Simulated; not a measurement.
## 1T-TiSTe bilayer (like faces together) in a perpendicular field

Aim: how the 1T-TiSTe bilayer (like faces together) screens a field along its normal, and what the field does to its bands. A positive field points along +c.

Method: plane-wave DFT, PBE-D4, built-in PAW, in the first sound run; inputs show where later runs differ.

## 1. The starting structure

The cell holds 6 atoms: 2 Te, 2 Ti and 2 S. Cell: a = 3.580 Å, b = 3.580 Å, c = 50.443 Å, α = 90.0°, β = 90.0°, γ = 120.0°. Regions: layer 1: 1T-TiSTe, 3 atoms (1 Te, 1 Ti and 1 S); layer 2: 1T-TiSTe, 3 atoms (1 Te, 1 Ti and 1 S). Vacuum lies along c.

## 2. Relaxation

The starting cell is a guess, so the in-plane lattice and the atoms are relaxed first, with the slab cut off from its images along the normal.

input.yaml

```yaml
crystal:
  lattice:
    - [3.58, 0.0, 0.0]
    - [-1.79, 3.1003709455, 0.0]
    - [0.0, 0.0, 50.4434986569]
  atoms:
    - { symbol: Te, position: [0.6666666667, 0.3333333333, 0.4034216607] }
    - { symbol: Ti, position: [0.0, 0.0, 0.4420328283] }
    - { symbol: S, position: [0.3333333333, 0.6666666667, 0.4702637597] }
    - { symbol: Te, position: [0.0, 0.0, 0.5965783393] }
    - { symbol: Ti, position: [0.3333333333, 0.6666666667, 0.5579671717] }
    - { symbol: S, position: [0.6666666667, 0.3333333333, 0.5297362403] }
  periodic: [true, true, false]
kpoints:
  mp_grid: { grid: [12, 12, 1] }
hamiltonian:
  xc: pbe
  dispersion: d4
scf:
  occupations: { method: fermi_dirac, width: 0.05 }
  convergence: { dr2_threshold: 1.0e-09 }
relax:
  f_tol: 0.004
  max_steps: 90
  cell: {}
output:
  write_potential: true
  write_density: true
  volumetric_format: npy
```

Run with:

```
$ dft run input.yaml --threads 4 --pin off --max-ram 6144MiB --backend cpu --events-out ev --progress --plain --runs-dir out
```

Numbers of over 12 decimals in the logs are rounded to 6 here.

The log of the run:

```text
Warning: relax.cell: scf.convergence.dr2_threshold = 1e-9 eV is looser than the 1.539228235e-10 eV advised for a relaxation that steers and ends on the stress (1e-10 eV for each atom of the cell: 6, times the square of relax.cell.stress_2d_tol = 0.05 N/m over 19.7 Å (the atoms' height at the walk's start and 5 Å past either face), 2.532e-2 GPa, over a crystal's default 0.05). What an SCF threshold leaves in a stress goes as its square root, and in the free energy as the threshold itself, and one threshold admits the most on a small cell: [figures from the program's tests cut] Set scf.convergence.dr2_threshold to 1.539228235e-10 eV or tighter. [rest of the remark cut]
Engine: dft, x86_64-unknown-linux-gnu
Pseudopotentials: kind: paw
Pseudopotential: Te, paw, valence charge 16, recommended cutoff 420 eV (normal), Te.paw
Pseudopotential: Ti, paw, valence charge 12, recommended cutoff 420 eV (normal), Ti.paw
Pseudopotential: S, paw, valence charge 6, recommended cutoff 420 eV (normal), S.paw
Functional definition: PBE
  parameter kappa = 0.804
  parameter beta = 0.066725
  exchange = pbe_x(kappa = kappa, mu = beta*pi^2/3)
  correlation = pbe_c(beta = beta)
Crystal: 6 atoms, lattice volume = 559.889 Å³
Basis set: ecut = 420 eV, 10759 PW (Γ), exchange–correlation on 48×48×720 points (8 copies of the dense FFT grid, shifted against one another)
Bands: 41, of which v1, the nominal top of the filled ones, is band 34 counted from 1 (33 counted from 0)
Symmetry: 6 space group operations
Space group: P3m1 (ITA 156), of the structure as read, at distance tolerance 8.2e-5 Å
k-points: 19 of 144 (time reversal used)
Non-local potential: Te, projectors of the file, l = 0: 2, l = 1: 2, l = 2: 2, l = 3: 2
Non-local potential: Ti, projectors of the file, l = 0: 3, l = 1: 2, l = 2: 3, l = 3: 1
Non-local potential: S, projectors of the file, l = 0: 2, l = 1: 2, l = 2: 2
PAW form: soft (Blöchl's): semilocal exchange-correlation on the pseudo side does not see the compensation charge
PAW one-centre angular grid: Te, 590 points (default); XC on 64 Gauss nodes
PAW one-centre angular grid: Ti, 590 points (default); XC on 64 Gauss nodes
PAW one-centre angular grid: S, 110 points (default); XC on 64 Gauss nodes
Initial density: superposition of atomic densities (neutral atoms: chi_scale 0, normalization atom), corrected by the library's trained network
Initial wavefunctions: pseudopotential atomic-orbital guess
Functional: x = pbe(κ = 0.804, μ = 0.219515), c = pbe(β = 0.066725)
SCF iter   1: F=—  HF=-20770.985414 eV  |F-HF|=—  |Δ(HF+E_count)|=         —  Δρ=3.05e-3  dr2=8.21e-1  ethr=1.77e-3  ⟨swp⟩=12.8  Hψ=4377  notcnv=0
preconditioner: auto → LDOS  [metal: Δε(μ)=0.049 eV  Ē_g=6.091 eV  σ=0.050 eV  W_gap=0.24  n_scr=30 (ndim 8)  ℏωp=8.9 eV  f_vac=0.724  D(μ)=2.20/eV (n_scr^D=12)  β→1.0]
SCF iter   2: F=—  HF=-20771.233872 eV  |F-HF|=—  |Δ(HF+E_count)|=   2.48e-1  Δρ=9.30e-3  dr2=4.67e0  ethr=1.21e-3  ⟨swp⟩=4.4  Hψ=1653  notcnv=0  recentre
SCF iter   3: F=—  HF=-20770.927573 eV  |F-HF|=—  |Δ(HF+E_count)|=   3.06e-1  Δρ=1.32e-3  dr2=8.31e-2  ethr=1.21e-3  ⟨swp⟩=4.3  Hψ=1433  notcnv=0  defer=4
SCF iter   4: F=—  HF=-20770.923015 eV  |F-HF|=—  |Δ(HF+E_count)|=   4.56e-3  Δρ=3.30e-4  dr2=2.01e-3  ethr=1.22e-4  ⟨swp⟩=2.4  Hψ=1264  notcnv=0
SCF iter   5: F=—  HF=-20770.923307 eV  |F-HF|=—  |Δ(HF+E_count)|=   2.92e-4  Δρ=1.20e-4  dr2=2.08e-4  ethr=2.95e-6  ⟨swp⟩=3.5  Hψ=1589  notcnv=0
SCF iter   6: F=—  HF=-20770.923351 eV  |F-HF|=—  |Δ(HF+E_count)|=   4.47e-5  Δρ=4.78e-5  dr2=1.61e-5  ethr=3.06e-7  ⟨swp⟩=2.9  Hψ=1276  notcnv=0
SCF iter   7: F=—  HF=-20770.923315 eV  |F-HF|=—  |Δ(HF+E_count)|=   3.64e-5  Δρ=1.23e-5  dr2=1.92e-6  ethr=2.36e-8  ⟨swp⟩=3.3  Hψ=1452  notcnv=0
SCF iter   8: F=—  HF=-20770.923345 eV  |F-HF|=—  |Δ(HF+E_count)|=   3.02e-5  Δρ=5.68e-6  dr2=9.57e-7  ethr=2.83e-9  ⟨swp⟩=2.9  Hψ=1338  notcnv=0
SCF iter   9: F=—  HF=-20770.923345 eV  |F-HF|=—  |Δ(HF+E_count)|=   2.50e-8  Δρ=2.05e-6  dr2=5.81e-8  ethr=1.41e-9  ⟨swp⟩=3.0  Hψ=1190  notcnv=0
SCF iter  10: F=—  HF=-20770.923345 eV  |F-HF|=—  |Δ(HF+E_count)|=   5.09e-8  Δρ=7.85e-7  dr2=3.16e-9  ethr=8.55e-11  ⟨swp⟩=3.1  Hψ=1383  notcnv=0
SCF iter  11: F=—  HF=-20770.923345 eV  |F-HF|=—  |Δ(HF+E_count)|=   2.28e-8  Δρ=3.76e-7  dr2=2.10e-9  ethr=1.47e-12  ⟨swp⟩=12.1  Hψ=5777  notcnv=0
SCF iter  12: F=-20770.923345 eV  HF=-20770.923345 eV  |F-HF|=1.50e-9  |Δ(HF+E_count)|=   3.75e-9  Δρ=9.47e-8  dr2=1.81e-10  ethr=1.47e-12  ⟨swp⟩=7.8  Hψ=5070  notcnv=0
SCF 1 converged in 12 iterations: F = -20770.923345 eV  dr2 = 1.81e-10
  greatest PAW one-centre occupation: 0.999 electrons in one spin orbital (limit 2), on the Ti atom at site 4 (counted from 0), in its partial waves of l = 0
relax step   1: F+E_penalty+E_count = -20770.92334536 eV  Δ(F+E_penalty+E_count) = +0.000e0 eV  max|allowed force component| = 1.637e0 eV/Å  Δτ_max = 0.0000 Å  P = -6.857 N/m  Ω = 559.889 Å³  fix = [c, alpha, beta]  reactions: c +0.000 N/m  (12 SCF iters, accepted)
Crystal: 6 atoms, lattice volume = 556.766 Å³
Basis set: ecut = 420 eV, 10723 PW (Γ), exchange–correlation on 48×48×720 points (8 copies of the dense FFT grid, shifted against one another)
Initial density: handed on by an earlier stage of this run
Initial wavefunctions: those handed on with the density
iter 1 solved again at ethr=1.46e-3 eV; its pass at ethr=3.10e-3 eV (dr2=9.95e-1 eV) is discarded
SCF iter   1: F=—  HF=-20771.341198 eV  |F-HF|=—  |Δ(HF+E_count)|=         —  Δρ=8.46e-3  dr2=9.99e-1  ethr=1.46e-3  ⟨swp⟩=1.3  Hψ=4954  notcnv=0
preconditioner: auto → LDOS  [insulator: Δε(μ)=0.167 eV  Ē_g=6.343 eV  σ=0.050 eV  W_gap=0.65  n_scr=30 (ndim 8)  ℏωp=8.9 eV  f_vac=0.732  D(μ)=1.47/eV (n_scr^D=10)  ε∞_Penn≈3.0  β→1.0]
SCF iter   2: F=—  HF=-20771.564905 eV  |F-HF|=—  |Δ(HF+E_count)|=   2.24e-1  Δρ=1.35e-2  dr2=3.30e0  ethr=1.46e-3  ⟨swp⟩=5.3  Hψ=1609  notcnv=0  defer=2  recentre
SCF iter   3: F=—  HF=-20771.241249 eV  |F-HF|=—  |Δ(HF+E_count)|=   3.24e-1  Δρ=3.70e-3  dr2=3.28e-1  ethr=1.46e-3  ⟨swp⟩=4.4  Hψ=1551  notcnv=0
SCF iter   4: F=—  HF=-20771.209375 eV  |F-HF|=—  |Δ(HF+E_count)|=   3.19e-2  Δρ=7.48e-4  dr2=2.25e-3  ethr=4.83e-4  ⟨swp⟩=3.4  Hψ=1402  notcnv=0  defer=1
SCF iter   5: F=—  HF=-20771.209982 eV  |F-HF|=—  |Δ(HF+E_count)|=   6.07e-4  Δρ=3.50e-4  dr2=2.77e-3  ethr=3.31e-6  ⟨swp⟩=3.9  Hψ=1799  notcnv=0
SCF iter   6: F=—  HF=-20771.209812 eV  |F-HF|=—  |Δ(HF+E_count)|=   1.69e-4  Δρ=1.57e-4  dr2=4.52e-4  ethr=3.31e-6  ⟨swp⟩=2.5  Hψ=1003  notcnv=0
[...]
SCF iter   9: F=—  HF=-20771.334056 eV  |F-HF|=—  |Δ(HF+E_count)|=   3.00e-5  Δρ=2.78e-6  dr2=1.92e-7  ethr=2.97e-9  ⟨swp⟩=3.1  Hψ=1315  notcnv=0
SCF iter  10: F=—  HF=-20771.334056 eV  |F-HF|=—  |Δ(HF+E_count)|=   1.00e-7  Δρ=8.11e-7  dr2=9.83e-9  ethr=2.82e-10  ⟨swp⟩=3.0  Hψ=1289  notcnv=0
SCF iter  11: F=—  HF=-20771.334056 eV  |F-HF|=—  |Δ(HF+E_count)|=   1.70e-8  Δρ=4.10e-7  dr2=3.68e-9  ethr=1.45e-11  ⟨swp⟩=3.7  Hψ=1534  notcnv=0
SCF iter  12: F=-20771.334056 eV  HF=-20771.334056 eV  |F-HF|=1.11e-9  |Δ(HF+E_count)|=   4.91e-9  Δρ=1.11e-7  dr2=1.39e-10  ethr=1.47e-12  ⟨swp⟩=9.8  Hψ=5942  notcnv=0
SCF 3 converged in 12 iterations: F = -20771.334056 eV  dr2 = 1.39e-10
relax step   3: F+E_penalty+E_count = -20771.33405613 eV  Δ(F+E_penalty+E_count) = -1.241e-1 eV  max|allowed force component| = 5.450e-2 eV/Å  Δτ_max = 0.1911 Å  P = -0.085 N/m  Ω = 549.359 Å³  energy of the carried Pulay correction = +2.659e-4 eV  fix = [c, alpha, beta]  reactions: c -0.000 N/m  (12 SCF iters, accepted)
[...]
relax step   4: F+E_penalty+E_count = -20771.33441304 eV  Δ(F+E_penalty+E_count) = -3.569e-4 eV  max|allowed force component| = 1.302e-2 eV/Å  Δτ_max = 0.0083 Å  P = +0.082 N/m  Ω = 549.469 Å³  energy of the carried Pulay correction = +2.631e-4 eV  fix = [c, alpha, beta]  reactions: c +0.000 N/m  (9 SCF iters, accepted)
[...]
relax step   5: F+E_penalty+E_count = -20771.33443443 eV  Δ(F+E_penalty+E_count) = -2.139e-5 eV  max|allowed force component| = 5.341e-3 eV/Å  Δτ_max = 0.0072 Å  P = +0.033 N/m  Ω = 549.994 Å³  energy of the carried Pulay correction = +2.497e-4 eV  fix = [c, alpha, beta]  reactions: c +0.000 N/m  (9 SCF iters, accepted)
[...]
relax step   6: F+E_penalty+E_count = -20771.33445028 eV  Δ(F+E_penalty+E_count) = -1.585e-5 eV  max|allowed force component| = 1.245e-3 eV/Å  Δτ_max = 0.0029 Å  P = +0.008 N/m  Ω = 550.115 Å³  energy of the carried Pulay correction = +2.467e-4 eV  fix = [c, alpha, beta]  reactions: c +0.000 N/m  (8 SCF iters, accepted)
Initial wavefunctions: pseudopotential atomic-orbital guess (no wavefunctions were taken with the density)
iter 1 solved again at ethr=1.70e-6 eV; its pass at ethr=3.10e-3 eV (dr2=1.16e-3 eV) is discarded
SCF iter   1: F=—  HF=-20771.334158 eV  |F-HF|=—  |Δ(HF+E_count)|=         —  Δρ=7.38e-6  dr2=1.31e-7  ethr=1.70e-6  ⟨swp⟩=5.2  Hψ=7235  notcnv=0
eigensolver tolerance schedule: the retry pair's looser diagonalisation over-reported the residual by 8833.34 of it (diagonalisation noise at an unbounded share of the residual, at the tolerance the schedule requests for it); recorded, not acted on — ethr = c·dr2/N_el stays at c = 1.0e-1
preconditioner: auto → LDOS  [metal: Δε(μ)=0.017 eV  Ē_g=6.471 eV  σ=0.050 eV  W_gap=0.09  n_scr=30 (ndim 8)  ℏωp=9.0 eV  f_vac=0.732  D(μ)=2.79/eV (n_scr^D=14)  β→1.0]
SCF iter   2: F=—  HF=-20771.334182 eV  |F-HF|=—  |Δ(HF+E_count)|=   2.32e-5  Δρ=2.63e-6  dr2=2.26e-7  ethr=1.92e-10  ⟨swp⟩=5.4  Hψ=2812  notcnv=0
SCF iter   3: F=—  HF=-20771.334182 eV  |F-HF|=—  |Δ(HF+E_count)|=   3.14e-9  Δρ=2.31e-6  dr2=2.75e-7  ethr=1.92e-10  ⟨swp⟩=2.9  Hψ=1480  notcnv=0
SCF iter   4: F=—  HF=-20771.334182 eV  |F-HF|=—  |Δ(HF+E_count)|=   2.05e-8  Δρ=6.60e-7  dr2=5.82e-9  ethr=1.92e-10  ⟨swp⟩=3.0  Hψ=1140  notcnv=0
SCF iter   5: F=—  HF=-20771.334182 eV  |F-HF|=—  |Δ(HF+E_count)|=   6.52e-9  Δρ=2.62e-7  dr2=1.38e-9  ethr=8.56e-12  ⟨swp⟩=4.1  Hψ=1953  notcnv=0
SCF iter   6: F=-20771.334182 eV  HF=-20771.334182 eV  |F-HF|=1.31e-9  |Δ(HF+E_count)|=   1.25e-9  Δρ=4.52e-8  dr2=3.71e-11  ethr=1.47e-12  ⟨swp⟩=14.5  Hψ=5673  notcnv=0
SCF 7 converged in 6 iterations: F = -20771.334182 eV  dr2 = 3.71e-11
relax step   7: F+E_penalty+E_count = -20771.33418158 eV  Δ(F+E_penalty+E_count) = +2.687e-4 eV  max|allowed force component| = 1.274e-3 eV/Å  Δτ_max = 0.0000 Å  P = +0.011 N/m  Ω = 550.115 Å³  fix = [c, alpha, beta]  reactions: c +0.000 N/m  stress off target by 1.10e-2 N/m on what of the cell is left free  SCF on the basis re-selected at this cell (its energy is not comparable with the rows above)  (6 SCF iters)
basis re-selected at this cell: Δ(F+E_penalty+E_count) = +2.687e-4 eV, ΔP = +0.003 N/m vs the last step (what re-selecting the basis moved, of the pressure what is left beyond the Pulay correction that the steps carried, after the strain that the cell walked since its last selection, with what the two solves' SCF thresholds leave and, on support functions, any second-order correction that the steps lacked; it is no m [...]
WARN: The output density's exchange-correlation potential varies sharply where the density is thin. Do not read a vacuum level from v_tot or v_xc, or from such a field of the output density. On a cell that repeats whose density bears no net charge and no dipole along the vacuum's axis use v_es (v_loc + v_h of the components); under efield.dipole_correction with no amplitude use v_es + v_field, which holds any externa [...]
SCF converged after 6 iterations
Free energy (F): -20771.334182 eV
Harris-Foulkes:  -20771.334182 eV  (|F-HF|=1.31e-9)
Internal energy: -20771.312008 eV  (E = F + TS)
E sigma→0 (E₀):  -20771.323095 eV
Entropy (-TS):   -0.022174 eV (-3.696 meV/atom)
Fermi energy:    -4.621418 eV
--- Per-component energies (eV) ---
  E_band       = -1854.009736
  E_kinetic    = 1120.853035
  E_local      = -328357.966320  (includes V_loc(G=0)·N_el)
  E_nonlocal   = -548.713979
  E_hartree    = 163835.747934
  E_xc         = -639.604665
  E_vxc        = -629.471511  (∫ρ·V_xc dr)
  E_paw        = -12619.757465  (= ΣΔE_a)
  E_vpaw       = -1110.208336  (= ΣTr[D̂ρ^β])
  E_aug_tail   = -0.000130  (compensation charges beyond the density's cutoff)
  E_ewald      = 156439.972930
  E_disp       = -1.843351  (pairwise vdW)
  E_smearing   = -0.022174  (= −TS)
  E_closure    = 0.000000  (closes the sum)
  Σ components = -20771.334182   (vs F -20771.334182, Δ=0.00e0)
--- Forces (eV/Å), atoms counted from 1 ---
  atom   1  Te     0.00000000     0.00000000    -0.00004868
  atom   2  Ti     0.00000000    -0.00000000     0.00033963
  atom   3  S      0.00000000    -0.00000000     0.00127409
  atom   4  Te     0.00000000     0.00000000    -0.00017082
  atom   5  Ti     0.00000000    -0.00000000    -0.00016572
  atom   6  S      0.00000000    -0.00000000    -0.00122769
  max |Σ_I F_I| component: 8.09e-7 eV/Å
--- 2D stress c σ (N/m, compression-positive) ---
        0.010967      -0.000000      -0.000000
       -0.000000       0.010967      -0.000000
       -0.000000      -0.000000       0.000000
  P = ½ c Tr σ = 0.0110 N/m
--- Band table (eV; the first three rows and the last of 19) ---
  k-point 0: bands = [... 30 lower, -4.3852, -4.3852, -4.3770, -4.3770, -3.7326, -3.6510, -3.6510, -3.5848, ... 3 higher]
  k-point 1: bands = [... 30 lower, -4.8158, -4.7694, -4.6049, -4.5760, -4.0265, -3.9962, -3.4786, -3.4241, ... 3 higher]
  k-point 2: bands = [... 30 lower, -5.8560, -5.8204, -4.9452, -4.9148, -4.1980, -4.1846, -3.3144, -3.2866, ... 3 higher]
  k-point 18: bands = [... 30 lower, -7.2644, -7.1611, -6.9507, -6.9501, -3.7498, -3.7492, -3.6547, -3.6448, ... 3 higher]
  the weakly bound empty levels are not read free of the cell's end (no_gap_told)
--- Relaxed structure (6 steps of the walk, 6 accepted, 1 SCFs on fresh bases) ---
  F+E_penalty+E_count = -20771.33418158 eV   max|allowed force component| = 1.274e-3 eV/Å   (the final SCF, on the basis selected at the relaxed cell)
  cell:  # Å, volume = 550.1147 Å³
    - [3.548613, 0, 0]
    - [-1.774307, 3.073189, 0]
    - [0, 0, 50.4434986569]
  atoms:
    - { symbol: Te, position: [0.666667, 0.333333, 0.408301] }
    - { symbol: Ti, position: [0, 0, 0.445976] }
    - { symbol: S, position: [0.333333, 0.666667, 0.470332] }
    - { symbol: Te, position: [0, 0, 0.591707] }
    - { symbol: Ti, position: [0.333333, 0.666667, 0.554035] }
    - { symbol: S, position: [0.666667, 0.333333, 0.529649] }
```

Wall time 70 s (4 threads of Intel Xeon Platinum 8488C (Sapphire Rapids), shared host); peak memory 1.1 GiB.

The steps of the relaxation:

| step | energy less that of the first step (eV) | largest force component (eV/Å) | volume (Å³) |
| --- | --- | --- | --- |
| 1 | 0.0000 | 1.6372 | 559.89 |
| 2 | -0.2867 | 0.9705 | 556.77 |
| 3 | -0.4107 | 0.0545 | 549.36 |
| 4 | -0.4111 | 0.0130 | 549.47 |
| 5 | -0.4111 | 0.0053 | 549.99 |
| 6 | -0.4111 | 0.0012 | 550.11 |
| 7* | -0.4108 | 0.0013 | 550.11 |

Relaxation steps marked * repeat the geometry before them on a plane-wave basis chosen anew for their cell, so energy and pressure can jump there.

Forces are held to the 6 operations that the run works with; a distortion that breaks them can't arise in this run.

| cell as run | before | after | change |
| --- | --- | --- | --- |
| a (Å) | 3.580 | 3.549 | -0.9 % |
| b (Å) | 3.580 | 3.549 | -0.9 % |

The atoms that moved most (Å, along periodic axes as changes of fractional coordinates times the final cell, across vacuum about the mean position):

| atom | dx | dy | dz | length |
| --- | --- | --- | --- | --- |
| Te1 | 0.000 | 0.000 | 0.246 | 0.246 |
| Te4 | 0.000 | 0.000 | -0.246 | 0.246 |
| Ti2 | 0.000 | 0.000 | 0.199 | 0.199 |
| Ti5 | 0.000 | 0.000 | -0.198 | 0.198 |

Final coordinates:

```xyz
6
Lattice="3.5486 0.0000 0.0000 -1.7743 3.0732 0.0000 0.0000 0.0000 50.4435" Properties=species:S:1:pos:R:3
Te    1.7743    1.0244   20.5962
Ti    0.0000    0.0000   22.4966
S     0.0000    2.0488   23.7252
Te    0.0000    0.0000   29.8477
Ti    0.0000    2.0488   27.9475
S     1.7743    1.0244   26.7174
```

This step gave:

```yaml
energy_at_zero_smearing: -20771.3231 eV
```

The lattice constant a goes from 3.580 to 3.549 Å.

(Part 1 of 3 ends here.)

[Logs are printed without paths, hosts, clocks, repeated set-up lines and the standing remarks that a program may print on its own settings, such as how far it seeks lower states.]

[Hosts, paths, dates, database ids (printed as entryN), source tags and the programs' standing remarks are cut or masked in the printed files.]

[Maps of the electrostatic potential energy from the program leave out the sawtooth potential of an applied field or a dipole correction, so their vacuum need not be flat; planar profiles and work functions include it.]
